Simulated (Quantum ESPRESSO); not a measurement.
# How a calculation on SiO2 (P4_2/mnm, 6 atoms in the cell) responds to its settings

```
SiO2
1.0
    4.14681     0.00000     0.00000
    0.00000     4.14681     0.00000
    0.00000     0.00000     2.63854
Si O
2 4
Direct
  0.50000   0.50000   0.50000
  0.00000   0.00000   0.00000
  0.69316   0.69316   0.00000
  0.30684   0.30684   0.00000
  0.80684   0.19316   0.50000
  0.19316   0.80684   0.50000
```

Base run A: PBE, GBRV 1.5 ultrasoft (PBE) pseudopotentials in Quantum ESPRESSO 7.5, self-consistent single point.

Its settings: ecutwfc = 40 Ry; ecutrho = 200 Ry; occupations = fixed; potentials = {Si: si_pbe_v1.uspp.F.UPF, O: o_pbe_v1.2.uspp.F.UPF}; K_POINTS = automatic 6 6 8 0 0 0; nbnd = 22; conv_thr = 1e-11 Ry; mixing_beta = 0.7.

The starting cell comes from a database of computed structures (which also holds hypothetical and non-ambient phases and stackings), without a prior relaxation at this level. Its lattice was rescaled by a random factor within 2.5 % of one. In the base run, with a pressure of about 21 GPa the cell is away from its equilibrium volume at this level.

Total energies depend on the potentials, the functional and any Hubbard or dispersion term, so they are compared only between runs that share all of them.

Run A gave: pressure (GPa) 21.35; largest force (eV/Å) 0.456; gap on the mesh (eV) 6.188.

Runs:
- B: pseudopotentials: {Si: si_pbe_v1.uspp.F.UPF, O: o_pbe_v1.2.uspp.F.UPF} → {Si: si_lda_v1.uspp.F.UPF, O: o_lda_v1.2.uspp.F.UPF} [LDA (PZ)]
- C: pseudopotentials: {Si: si_pbe_v1.uspp.F.UPF, O: o_pbe_v1.2.uspp.F.UPF} → {Si: si_pbesol_v1.uspp.F.UPF, O: o_pbesol_v1.2.uspp.F.UPF} [PBEsol]
- D: input_dft: default → rpbe [RPBE]
- E: input_dft: default → revpbe [revPBE]
- F: input_dft: default → blyp [BLYP]
- G: input_dft: default → wc [Wu-Cohen GGA]
- H: input_dft: default → pw91 [PW91]
- I: input_dft: default → vdw-df2 [vdW-DF2]
- J: input_dft: default → vdw-df-cx [vdW-DF-cx]
- K: input_dft: default → rvv10 [rVV10]

Q: What does run I change against A?

A: The pressure goes from 21.35 to 33.26 GPa, the largest force goes from 0.456 to 0.544 eV/Å and the gap on the mesh goes from 6.188 to 6.530 eV.

Q: What does run D change against A?

A: The pressure goes from 21.35 to 24.54 GPa, the largest force moves little (0.456 to 0.446 eV/Å) and the gap on the mesh goes from 6.188 to 6.254 eV.

Q: What does run J change against A?

A: The pressure goes from 21.35 to 16.70 GPa, the largest force goes from 0.456 to 0.509 eV/Å and the gap on the mesh goes from 6.188 to 6.221 eV.

```tsv
run	pressure (GPa)	largest force (eV/Å)	gap on the mesh (eV)
A	21.35	0.456	6.188
B	6.23	0.331	6.155
C	14.24	0.432	6.122
D	24.54	0.446	6.254
E	23.65	0.449	6.235
F	29.19	0.491	6.410
G	16.06	0.463	6.087
H	21.00	0.456	6.215
I	33.26	0.544	6.530
J	16.70	0.509	6.221
K	26.10	0.536	6.225
```
